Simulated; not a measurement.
A set of cells, compared by their density of states at the Fermi level.

Cell A: TaN (rock salt, Fm-3m), 64 atoms in the cell, the relaxed perfect crystal repeated, atoms not moved again, k-point mesh 3×3×3 on the run's own vectors.

Cell B: a supercell of 64 sites of TaN (rock salt, Fm-3m) with one empty N site amid 6 Ta; one empty Ta site amid 6 N; the closest two of these centres are 6.6 Å apart; atoms over 4.5 Å from these centres sit 0.11 Å off their sites on average, so the host itself has distorted; spin state with PBE: run without spin, k-point mesh 3×3×3.
```yaml
crystal:
  lattice:
    - [8.83255, 0.00000, 0.00000]
    - [0.00000, 8.83255, 0.00000]
    - [0.00000, 0.00000, 8.83255]
  atoms:
    - { symbol: Ta, position: [0.23254, 0.00591, 0.00000] }
    - { symbol: Ta, position: [0.25045, 0.23431, 0.25045] }
    - { symbol: Ta, position: [0.00000, 0.00591, 0.23254] }
    - { symbol: Ta, position: [0.00000, 0.23586, 0.00000] }
    - { symbol: N, position: [0.00000, 0.26008, 0.24938] }
    - { symbol: N, position: [0.25066, 0.98563, 0.25066] }
    - { symbol: N, position: [0.24938, 0.26008, 0.00000] }
    - { symbol: Ta, position: [0.26180, 0.00535, 0.50000] }
    - { symbol: Ta, position: [0.25045, 0.23431, 0.74955] }
    - { symbol: Ta, position: [0.00000, 0.00591, 0.76746] }
    - { symbol: Ta, position: [0.00000, 0.23620, 0.50000] }
    - { symbol: N, position: [0.00000, 0.99154, 0.50000] }
    - { symbol: N, position: [0.00000, 0.26008, 0.75062] }
    - { symbol: N, position: [0.25066, 0.98563, 0.74934] }
    - { symbol: N, position: [0.25005, 0.26157, 0.50000] }
    - { symbol: Ta, position: [0.25502, 0.51322, 0.00000] }
    - { symbol: Ta, position: [0.25710, 0.73922, 0.25710] }
    - { symbol: Ta, position: [0.00000, 0.51322, 0.25502] }
    - { symbol: Ta, position: [0.00000, 0.77472, 0.00000] }
    - { symbol: N, position: [0.00000, 0.50659, 0.00000] }
    - { symbol: N, position: [0.00000, 0.76037, 0.25037] }
    - { symbol: N, position: [0.25012, 0.48617, 0.25012] }
    - { symbol: N, position: [0.25037, 0.76037, 0.00000] }
    - { symbol: Ta, position: [0.25212, 0.51629, 0.50000] }
    - { symbol: Ta, position: [0.25710, 0.73922, 0.74290] }
    - { symbol: Ta, position: [0.00000, 0.51322, 0.74498] }
    - { symbol: Ta, position: [0.00000, 0.73854, 0.50000] }
    - { symbol: N, position: [0.00000, 0.48282, 0.50000] }
    - { symbol: N, position: [0.00000, 0.76037, 0.74963] }
    - { symbol: N, position: [0.25012, 0.48617, 0.74988] }
    - { symbol: N, position: [0.25318, 0.76102, 0.50000] }
    - { symbol: Ta, position: [0.76746, 0.00591, 0.00000] }
    - { symbol: Ta, position: [0.74955, 0.23431, 0.25045] }
    - { symbol: Ta, position: [0.50000, 0.00535, 0.26180] }
    - { symbol: Ta, position: [0.50000, 0.23620, 0.00000] }
    - { symbol: N, position: [0.50000, 0.99154, 0.00000] }
    - { symbol: N, position: [0.50000, 0.26157, 0.25005] }
    - { symbol: N, position: [0.74934, 0.98563, 0.25066] }
    - { symbol: N, position: [0.75062, 0.26008, 0.00000] }
    - { symbol: Ta, position: [0.73820, 0.00535, 0.50000] }
    - { symbol: Ta, position: [0.74955, 0.23431, 0.74955] }
    - { symbol: Ta, position: [0.50000, 0.00535, 0.73820] }
    - { symbol: Ta, position: [0.50000, 0.23931, 0.50000] }
    - { symbol: N, position: [0.50000, 0.98213, 0.50000] }
    - { symbol: N, position: [0.50000, 0.26157, 0.74995] }
    - { symbol: N, position: [0.74934, 0.98563, 0.74934] }
    - { symbol: N, position: [0.74995, 0.26157, 0.50000] }
    - { symbol: Ta, position: [0.74498, 0.51322, 0.00000] }
    - { symbol: Ta, position: [0.74290, 0.73922, 0.25710] }
    - { symbol: Ta, position: [0.50000, 0.51629, 0.25212] }
    - { symbol: Ta, position: [0.50000, 0.73854, 0.00000] }
    - { symbol: N, position: [0.50000, 0.48282, 0.00000] }
    - { symbol: N, position: [0.50000, 0.76102, 0.25318] }
    - { symbol: N, position: [0.74988, 0.48617, 0.25012] }
    - { symbol: N, position: [0.74963, 0.76037, 0.00000] }
    - { symbol: Ta, position: [0.74788, 0.51629, 0.50000] }
    - { symbol: Ta, position: [0.74290, 0.73922, 0.74290] }
    - { symbol: Ta, position: [0.50000, 0.51629, 0.74788] }
    - { symbol: N, position: [0.50000, 0.49663, 0.50000] }
    - { symbol: N, position: [0.50000, 0.76102, 0.74682] }
    - { symbol: N, position: [0.74988, 0.48617, 0.74988] }
    - { symbol: N, position: [0.74682, 0.76102, 0.50000] }
```

Cell C: a supercell of 64 sites of TaN (rock salt, Fm-3m) with one empty N site amid 6 Ta; one empty Ta site amid 6 N; the closest two of these centres are 2.2 Å apart; atoms over 4.5 Å from these centres sit 0.15 Å off their sites on average, so the host itself has distorted; spin state with PBE: run without spin, k-point mesh 3×3×3.
```xyz
62
Lattice="8.8326 0.0000 0.0000 0.0000 8.8326 0.0000 0.0000 0.0000 8.8326" Properties=species:S:1:pos:R:3 pbc="T T T"
Ta     2.2257     0.1375     0.0000
Ta     2.1860     2.0826     2.1860
Ta     0.0000     0.1375     2.2257
Ta     0.0000     2.1073     0.0000
N      0.0000    -0.1284     0.0000
N      0.0000     2.3893     2.2061
N      2.2050    -0.1389     2.2050
N      2.2061     2.3893     0.0000
Ta     2.2895    -0.0104     4.4163
Ta     2.1860     2.0826     6.6465
Ta     0.0000     0.1375     6.6069
Ta     0.0000     2.0969     4.4163
N      0.0000    -0.1052     4.4163
N      0.0000     2.3893     6.6265
N      2.2050    -0.1389     6.6275
N      2.2102     2.2745     4.4163
Ta     2.1982     4.5700     0.0000
Ta     2.2593     6.5334     2.2593
Ta     0.0000     4.5700     2.1982
Ta     0.0000     6.5358     0.0000
N      0.0000     4.2700     0.0000
N      0.0000     6.7913     2.2082
N      2.2101     4.2877     2.2101
N      2.2082     6.7913     0.0000
Ta     2.2331     4.5503     4.4163
Ta     2.2593     6.5334     6.5733
Ta     0.0000     4.5700     6.6344
Ta     0.0000     6.5456     4.4163
N      0.0000     4.2866     4.4163
N      0.0000     6.7913     6.6243
N      2.2101     4.2877     6.6224
N      2.2646     6.6891     4.4163
Ta     6.6069     0.1375     0.0000
Ta     6.6465     2.0826     2.1860
Ta     4.4163    -0.0104     2.2895
Ta     4.4163     2.0969     0.0000
N      4.4163    -0.1052     0.0000
N      4.4163     2.2745     2.2102
N      6.6275    -0.1389     2.2050
N      6.6265     2.3893     0.0000
Ta     6.5431    -0.0104     4.4163
Ta     6.6465     2.0826     6.6465
Ta     4.4163    -0.0104     6.5431
Ta     4.4163     1.9967     4.4163
N      4.4163     2.2745     6.6224
N      6.6275    -0.1389     6.6275
N      6.6224     2.2745     4.4163
Ta     6.6344     4.5700     0.0000
Ta     6.5733     6.5334     2.2593
Ta     4.4163     4.5503     2.2331
Ta     4.4163     6.5456     0.0000
N      4.4163     4.2866     0.0000
N      4.4163     6.6891     2.2646
N      6.6224     4.2877     2.2101
N      6.6243     6.7913     0.0000
Ta     6.5995     4.5503     4.4163
Ta     6.5733     6.5334     6.5733
Ta     4.4163     4.5503     6.5995
N      4.4163     4.3020     4.4163
N      4.4163     6.6891     6.5679
N      6.6224     4.2877     6.6224
N      6.5679     6.6891     4.4163
```

All numbers come from an electronic-structure code, plane waves with PAW, its PAW set soft_1, cutoff 500 eV. The structures are at rest with PBE, within the held lattices; other levels are single points on them. Neutral cells; Fermi-Dirac smearing of at most 0.05 eV in the solids, energies taken to zero width. The lattices are those relaxed with PBE, so at other levels the solids can be strained. Larger cells are relaxed from a start prepared with the learned potential CHGNet, on a coarser mesh till forces fall under 0.03 eV/Å, which some starts already meet. Cells are local rest points, mostly with their start's symmetry. The runs are scalar-relativistic, without spin-orbit coupling. Values are for these cell sizes. A dispersion term ran beside these levels; it doesn't touch the electrons. Both spins, broadened by a Gaussian of 0.2 eV on the run's mesh.

**Question.** What does r2SCAN give for the density of states at the Fermi level of each cell (states/eV per atom)?

**Answer.** 
| system | r2SCAN |
|---|---|
| A | 0.61 |
| B | 0.34 |
| C | 0.36 |

With r2SCAN the value is lowest for B and highest for A.
